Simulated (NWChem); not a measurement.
System: C₃H₃NOSi; SMILES N#CC1=CO[SiH2]1

```xyz
9

N      0.1408    -3.0104     0.0000
C      0.0113    -1.8553     0.0000
C     -0.1047    -0.4553     0.0000
C     -1.2028     0.3534     0.0000
O     -0.8444     1.6552     0.0000
Si     0.8340     1.1450     0.0000
H     -2.2737     0.1154     0.0000
H      1.5389     1.5831    -1.2303
H      1.5389     1.5831     1.2303
```
Atoms are numbered in this order, from 1.

Results from NWChem. Pople sets run with spherical d functions. The geometry was optimised at PBE0/def2-SVP. Atomic charges in e: unrestrained fits to the electrostatic potential beside Mulliken populations; buried atoms are poorly determined by the fit.

For level B3LYP/def2-SVP:

```yaml
Mulliken N1: 0.09
Mulliken C2: -0.12
Mulliken O5: -0.39
```

### Question
How do the values read with level Hartree-Fock/6-31G* instead?

### Answer
| Quantity | Value |
|---|---|
| Mulliken N1 | -0.41 |
| Mulliken C2 | 0.26 |
| Mulliken O5 | -0.74 |
